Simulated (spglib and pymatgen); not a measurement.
```
BaIn9Ir2
1.0
    8.93233     0.00000     0.00000
   -4.46617     7.73562     0.00000
    0.00000     0.00000     4.32873
Ba In Ir
1 9 2
Direct
  0.00000   0.00000   0.00000
  0.79268   0.20732   0.50000
  0.20732   0.79268   0.50000
  0.58536   0.79268   0.50000
  0.41464   0.20732   0.50000
  0.79268   0.58536   0.50000
  0.20732   0.41464   0.50000
  0.50000   0.50000   0.00000
  0.00000   0.50000   0.00000
  0.50000   0.00000   0.00000
  0.66667   0.33333   0.00000
  0.33333   0.66667   0.00000
```

Problem. Give the reciprocal lattice vectors (with 2π) and the volume of the Brillouin zone.

Solution. rows in 1/Å:
```
0.7034  0.4061  0.0000
0.0000  0.8122  0.0000
0.0000  0.0000  1.4515
```

Zone volume 0.8293 Å⁻³.

Problem. Reduce the Γ-centred 5×5×8 Monkhorst–Pack mesh by symmetry and time reversal: how many points are left?

Solution. 25 of 200.

The structure is the DFT-relaxed one (GGA, GGA+U or r2SCAN) of Materials Project entry mp-1095357. Analysis: spglib and pymatgen, 0.01 Å.
